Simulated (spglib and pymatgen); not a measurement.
Simulated powder pattern, Cu Kα, λ = 1.54184 Å (kinematic, ideal powder, no thermal factors, no anomalous dispersion; the 14 strongest lines at most, above 1 %, up to 2θ = 90°):

```json
[
 {"2θ (°)": "24.93", "I/Imax (%)": "17"},
 {"2θ (°)": "28.86", "I/Imax (%)": "11"},
 {"2θ (°)": "36.17", "I/Imax (%)": "100"},
 {"2θ (°)": "38.49", "I/Imax (%)": "32"},
 {"2θ (°)": "39.09", "I/Imax (%)": "71"},
 {"2θ (°)": "43.90", "I/Imax (%)": "45"},
 {"2θ (°)": "46.92", "I/Imax (%)": "19"},
 {"2θ (°)": "53.02", "I/Imax (%)": "16"},
 {"2θ (°)": "53.39", "I/Imax (%)": "16"},
 {"2θ (°)": "60.21", "I/Imax (%)": "15"},
 {"2θ (°)": "67.41", "I/Imax (%)": "12"},
 {"2θ (°)": "71.21", "I/Imax (%)": "17"},
 {"2θ (°)": "71.91", "I/Imax (%)": "26"},
 {"2θ (°)": "82.87", "I/Imax (%)": "13"}
]
```

### Question
Pick the candidate that matches the pattern.
A. Hf6Ga16Pd7, Fm-3m (No. 225), a = b = c = 12.4617 Å, α = β = γ = 90.00°
B. Hf6Be15Pd8, Fm-3m (No. 225), a = b = c = 11.3510 Å, α = β = γ = 90.00°
C. HfGaPd, P-62c (No. 190), a = b = 7.1446 Å, c = 6.9086 Å, α = β = 90.00°, γ = 120.00°
D. YbGa2Pd, Cmcm (No. 63), a = 4.4351 Å, b = 9.8686 Å, c = 6.8838 Å, α = β = γ = 90.00°

### Answer
C, HfGaPd, P-62c (No. 190), a = b = 7.1446 Å, c = 6.9086 Å, α = β = 90.00°, γ = 120.00°

Other candidates: Hf6Ga16Pd7, DFT-relaxed, Materials Project mp-1192479; YbGa2Pd, DFT-relaxed, Materials Project mp-972051; Hf6Be15Pd8, DFT-relaxed, Materials Project mp-1212443.

Coordinates from mp-20381 of the Materials Project (computed, not measured). (spglib and pymatgen; tolerance 0.01 Å.)
